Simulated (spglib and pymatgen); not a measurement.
```cif
data_Pb12S9Se3
_chemical_formula_sum 'Pb12 Se3 S9'
_space_group_name_H-M_alt 'R-3m :H'
_space_group_IT_number 166
_space_group_name_Hall '-R 3 2"'
_cell_length_a 4.26066
_cell_length_b 4.26066
_cell_length_c 41.75011
_cell_angle_alpha 90.000
_cell_angle_beta 90.000
_cell_angle_gamma 120.000
loop_
_atom_site_label
_atom_site_type_symbol
_atom_site_symmetry_multiplicity
_atom_site_Wyckoff_symbol
_atom_site_fract_x
_atom_site_fract_y
_atom_site_fract_z
_atom_site_occupancy
Pb1 Pb 6 c 0.00000 0.00000 0.12561 1
Pb2 Pb 6 c 0.00000 0.00000 0.37720 1
Se1 Se 3 a 0.00000 0.00000 0.00000 1
S1 S 6 c 0.00000 0.00000 0.24870 1
S2 S 3 b 0.00000 0.00000 0.50000 1
```

Describe the stacking of atomic layers parallel to (110) and the surface mesh of an ideal cut.

Surface mesh 7.380 Å × 14.132 Å, angle 100.0°, area 102.70 Å². The stacking repeats (up to a lateral shift) every 2.130 Å. Layers (atoms within 0.1 Å grouped), per mesh:

| layer | height (Å) | atoms | gap to next (Å) |
|---|---|---|---|
| 1 | 0.00 | S3 Pb4 Se | 2.13 |

The structure is the DFT-relaxed one (GGA, GGA+U or r2SCAN) of Materials Project entry mp-1219960. (spglib and pymatgen; tolerance 0.01 Å.)
